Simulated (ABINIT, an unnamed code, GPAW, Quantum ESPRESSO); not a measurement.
One structure in several programs: CsGeI3 (P1, 5 atoms in the cell)

Self-consistent single point.

```
CELL_PARAMETERS angstrom
      4.35337    -4.22419     0.00000
      4.35337     4.22419     0.00000
     -0.32427     0.00000     6.11949
ATOMIC_POSITIONS crystal
  Cs 0.91097 0.90926 0.58999
  Ge 0.37135 0.37195 0.13359
  I  0.41248 0.41361 0.57870
  I  0.91929 0.40508 0.09373
  I  0.40991 0.92409 0.09200
```

Shared settings, as the unnamed code writes them: kpoints.mp_grid.grid = 2 2 2; scf.occupations.method = fixed. Potentials and cutoffs stand in the table.

| code | model | pressure (GPa) | largest force (eV/Å) | gap on the mesh (eV) | cutoff |
|---|---|---|---|---|---|
| Quantum ESPRESSO | LDA (PZ), GBRV 1.5 ultrasoft (LDA) pseudopotentials | -0.50 | 0.622 | 0.958 | 50 Ry |
| GPAW | LDA (Perdew-Wang 92), GPAW PAW datasets LDA (gpaw-data 1.0.1) | -0.43 | 0.611 | 0.953 | 600 eV |
| unnamed code | LDA (PW92), default PAW files made with PBE | -0.50 | 0.638 | 0.968 | 420 eV |
| ABINIT | LDA (PW92), norm-conserving pseudopotentials (PseudoDojo nc-sr-04 LDA standard) | -0.51 | 0.652 | 0.967 | 1061 eV |

Size of the force on each atom (eV/Å): Sizes of forces hide their directions.

```json
[
 {"code": "Quantum ESPRESSO", "Cs1": "0.006", "Ge2": "0.622", "I3": "0.196", "I4": "0.265", "I5": "0.222"},
 {"code": "GPAW", "Cs1": "0.005", "Ge2": "0.611", "I3": "0.183", "I4": "0.252", "I5": "0.208"},
 {"code": "unnamed code", "Cs1": "0.005", "Ge2": "0.638", "I3": "0.205", "I4": "0.274", "I5": "0.231"},
 {"code": "ABINIT", "Cs1": "0.005", "Ge2": "0.652", "I3": "0.212", "I4": "0.281", "I5": "0.238"}
]
```

Gaps are read on the mesh.

On the unnamed code's run: spin-orbit coupling is off.

The spread over the programs that give each value: pressure within 0.08 GPa; largest force within 0.041 eV/Å; gap on the mesh within 0.015 eV.

The unnamed code's pressure is given at a fixed set of plane waves, as the other plane-wave codes print theirs. The same LDA comes in different parametrisations, which differ slightly.

The shared mesh is coarse (it stands for a supercell whose shortest vector is 12 Å), so the values are not converged in it.

The starting cell comes from a database of computed structures (which also holds hypothetical and non-ambient phases and stackings), without a prior relaxation at this level. Its atoms were displaced at random from the sites of space group no. 8.

Keys are those of the unnamed code.
